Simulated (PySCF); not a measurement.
Gas-phase reaction: 2 KCl → 2 K + Cl₂

Energies from PySCF (xtb for GFN2), thermal terms from the rigid-rotor harmonic-oscillator model, ideal gas at 1 bar. The comparison is the NASA 1993 polynomial table, which mixes measured and estimated data. † marks an energy on the PBE0/def2-TZVP geometry and frequencies; other levels use their own. MP2 and CCSD(T) freeze the core. 6-31G* has spherical d functions here. Open shells (unrestricted): K (multiplicity 2); the rest are closed-shell singlets. GFN2 has no spin-polarisation term. B3LYP is the form with VWN-RPA correlation. For K the outer core is correlated in a valence basis, which is rough. MP2 isn't extrapolated to the basis-set limit; its ΔH°(298 K) is 544.8 kJ in def2-SVP and 577.6 kJ in def2-TZVPP. CCSD(T) isn't extrapolated to the basis-set limit; its ΔH°(298 K) is 529.0 kJ in def2-SVP and 566.8 kJ in def2-TZVPP. The harmonic model lacks anharmonicity and excited electronic states, which grow with temperature; levels with a mode under 35 cm⁻¹ are left out.

```json
[
 {"level": "table", "ΔH°(298 K), kJ": "607.4", "minus table": "-", "ΔG°(2500 K), kJ": "434.8"},
 {"level": "B3LYP/def2-TZVP†", "ΔH°(298 K), kJ": "571.3", "minus table": "-36.1", "ΔG°(2500 K), kJ": "397.0"},
 {"level": "CCSD(T)/def2-SVP†", "ΔH°(298 K), kJ": "529.0", "minus table": "-78.4", "ΔG°(2500 K), kJ": "354.7"},
 {"level": "CCSD(T)/def2-TZVPP†", "ΔH°(298 K), kJ": "566.8", "minus table": "-40.6", "ΔG°(2500 K), kJ": "392.5"},
 {"level": "GFN2-xTB", "ΔH°(298 K), kJ": "526.6", "minus table": "-80.8", "ΔG°(2500 K), kJ": "356.4"},
 {"level": "HF/6-31G*", "ΔH°(298 K), kJ": "555.5", "minus table": "-51.9", "ΔG°(2500 K), kJ": "386.3"},
 {"level": "MP2/def2-TZVPP†", "ΔH°(298 K), kJ": "577.6", "minus table": "-29.8", "ΔG°(2500 K), kJ": "403.3"},
 {"level": "PBE0/def2-QZVP†", "ΔH°(298 K), kJ": "578.5", "minus table": "-28.9", "ΔG°(2500 K), kJ": "404.2"},
 {"level": "r2SCAN/def2-TZVP†", "ΔH°(298 K), kJ": "598.0", "minus table": "-9.4", "ΔG°(2500 K), kJ": "423.6"},
 {"level": "LDA/def2-TZVP†", "ΔH°(298 K), kJ": "548.3", "minus table": "-59.1", "ΔG°(2500 K), kJ": "373.9"},
 {"level": "ωB97X-V/def2-TZVP†", "ΔH°(298 K), kJ": "609.8", "minus table": "2.4", "ΔG°(2500 K), kJ": "435.4"}
]
```
